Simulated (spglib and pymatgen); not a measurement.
**Rb$_{4}$SbO$_{4}$: a form to analyse**

Data:

```xyz
36
Lattice="11.0235 0.0000 0.0000 0.0000 6.8421 0.0000 -4.5550 0.0000 10.9769" Properties=species:S:1:pos:R:3 pbc="T T T"
Rb     8.9722     4.7682     3.2964
Rb    -2.5037     2.0738     7.6806
Rb    -0.2262     1.3472     2.1921
Rb     6.6947     5.4949     8.7848
Rb     7.7513     1.1809     4.2569
Rb    -1.2827     5.6611     6.7201
Rb     0.9947     4.6020     1.2316
Rb     5.4738     2.2401     9.7453
Rb     6.8517     2.7013     1.0000
Rb    -0.3832     4.1408     9.9769
Rb     1.8943     6.1223     4.4885
Rb     4.5742     0.7198     6.4885
Rb     5.2982     6.1421     2.1218
Rb     1.1703     0.6999     8.8551
Rb     3.4478     2.7211     3.3666
Rb     3.0207     4.1210     7.6103
Sb     6.0789     4.2660     5.4632
Sb     0.3896     2.5760     5.5137
Sb     2.6671     0.8450     0.0252
Sb     3.8014     5.9971    10.9517
O      8.0647     0.1115     1.7376
O     -1.5961     6.7306     9.2393
O      0.6813     3.5326     3.7508
O      5.7872     3.3095     7.2261
O      7.0610     5.9225     5.8858
O     -0.5925     0.9196     5.0911
O     -2.8699     2.5015    10.5796
O      9.3385     4.3406     0.3974
O      6.3434     3.6359     3.5532
O      0.1251     3.2062     7.4237
O      2.4026     0.2148     1.9352
O      4.0659     6.6272     9.0417
O      4.3182     5.0091     5.2009
O      2.1504     1.8330     5.7761
O      4.4278     1.5880     0.2876
O      2.0407     5.2540    10.6893
```

**Question.** Determine the space group and list the independent atoms.

**Answer.** Monoclinic, point group 2/m, Pearson symbol mP36; the primitive cell holds 36 atoms. Sites, in one of the equivalent choices of origin:

Space group P2₁/c (No. 14); a = 11.0235 Å, b = 6.8421 Å, c = 11.8845 Å, α = 90.00°, β = 112.54°, γ = 90.00°

| atom | site | symmetry | x | y | z |
|---|---|---|---|---|---|
| Rb | 4e | 1 | 0.0620 | 0.1969 | 0.1997 |
| Rb | 4e | 1 | 0.1366 | 0.6726 | 0.1122 |
| Rb | 4e | 1 | 0.6592 | 0.3948 | 0.0911 |
| Rb | 4e | 1 | 0.4395 | 0.3977 | 0.3067 |
| Sb | 4e | 1 | 0.2429 | 0.1235 | 0.0023 |
| O | 4e | 1 | 0.7970 | 0.0163 | 0.1583 |
| O | 4e | 1 | 0.1379 | 0.1344 | 0.4638 |
| O | 4e | 1 | 0.2908 | 0.0314 | 0.1763 |
| O | 4e | 1 | 0.4125 | 0.2321 | 0.0262 |

Structure: Materials Project mp-779000, relaxed with DFT. (spglib and pymatgen; tolerance 0.01 Å.)
